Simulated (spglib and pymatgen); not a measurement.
Space group Fm-3m (No. 225); a = 10.876 Å, b = 10.876 Å, c = 10.876 Å, α = 90.00°, β = 90.00°, γ = 90.00°

```tsv
atom	site	symmetry	x	y	z
Rb	8c	-43m	0.2500	0.2500	0.2500
Sm	4a	m-3m	0.0000	0.0000	0.0000
Ag	4b	m-3m	0.5000	0.5000	0.5000
Cl	24e	4m.m	0.0000	0.0000	0.2474
```

### Question
What layers does a cut along (001) meet, and what is the surface unit cell?

### Answer
Surface mesh 7.691 Å × 7.691 Å, angle 90.0°, area 59.15 Å². The stacking repeats (up to a lateral shift) every 5.438 Å. Layers (atoms within 0.1 Å grouped), per mesh:

| layer | height (Å) | atoms | formal charge | gap to next (Å) |
|---|---|---|---|---|
| 1 | 0.03 | Cl2 Rb2 | 0 | 2.72 |
| 2 | 2.75 | Ag Cl4 Sm | 0 | 2.72 |

With formal charges Rb +1, Sm +3, Ag +1, Cl -1: every layer is neutral, Tasker type I (non-polar).

Structure: Materials Project mp-1111725, relaxed with DFT. Worked out with spglib and pymatgen to 0.01 Å.
